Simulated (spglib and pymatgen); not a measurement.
## Yb$_{3}$NdS$_{6}$: one structure

```cif
data_Nd2S12Yb6
_chemical_formula_sum 'Yb6 Nd2 S12'
_space_group_name_H-M_alt 'P21/m'
_space_group_IT_number 11
_space_group_name_Hall '-P 2yb'
_cell_length_a 11.18123
_cell_length_b 4.11865
_cell_length_c 11.54475
_cell_angle_alpha 90.000
_cell_angle_beta 106.255
_cell_angle_gamma 90.000
loop_
_atom_site_label
_atom_site_type_symbol
_atom_site_symmetry_multiplicity
_atom_site_Wyckoff_symbol
_atom_site_fract_x
_atom_site_fract_y
_atom_site_fract_z
_atom_site_occupancy
Yb1 Yb 2 e 0.05000 0.75000 0.20520 1
Yb2 Yb 2 e 0.65640 0.25000 0.06190 1
Yb3 Yb 2 e 0.42960 0.25000 0.31340 1
Nd1 Nd 2 e 0.17900 0.75000 0.53820 1
S1 S 2 e 0.92400 0.25000 0.03480 1
S2 S 2 e 0.28900 0.75000 0.34340 1
S3 S 2 e 0.41910 0.25000 0.08630 1
S4 S 2 e 0.37120 0.25000 0.62030 1
S5 S 2 e 0.25630 0.25000 0.73730 1
S6 S 2 e 0.04140 0.25000 0.38240 1
```

**Question.** Which lines does a powder of this crystal give with Mo Kα radiation (λ = 0.71073 Å)?

**Answer.** Simulated powder pattern, Mo Kα, λ = 0.71073 Å (kinematic, ideal powder, no thermal factors, no anomalous dispersion; the 30 strongest lines at most, above 1 %, up to 2θ = 45°):

```
2θ (°)  d (Å)  I/Imax (%)             hkl
------  -----  ----------  --------------
10.61   3.845          28           (110)
10.62   3.840          99        (-1 0 3)
10.87   3.751          28        (-1 1 1)
10.95   3.723         100        (-3 0 1)
11.57   3.525          59           (111)
11.97   3.408          53           (202)
12.40   3.290          19        (-2 1 1)
12.49   3.267          26           (210)
13.38   3.051          43        (-2 1 2)
13.51   3.021          54           (112)
13.61   2.999          20           (211)
14.85   2.750          40           (013)
16.09   2.540          18           (113)
16.31   2.505          25           (311)
17.64   2.317          28        (-2 1 4)
17.78   2.299          28           (014)
17.95   2.278          24        (-4 1 2)
18.00   2.272          33  (-4 0 4)+(303)
18.19   2.248          29     (410)+(312)
18.78   2.178          36        (-3 1 4)
19.40   2.109          28           (411)
19.87   2.059          78     (020)+(105)
20.41   2.005          20           (501)
20.58   1.989          20  (313)+(-4 1 4)
20.94   1.956          19  (-5 1 2)+(214)
22.58   1.815          31        (-1 2 3)
22.75   1.802          32        (-3 2 1)
23.26   1.763          21           (222)
26.94   1.526          21  (-4 2 4)+(323)
28.25   1.456          23           (125)
```

The structure is the DFT-relaxed one (GGA, GGA+U or r2SCAN) of Materials Project entry mp-1190077. (spglib and pymatgen; tolerance 0.01 Å.)
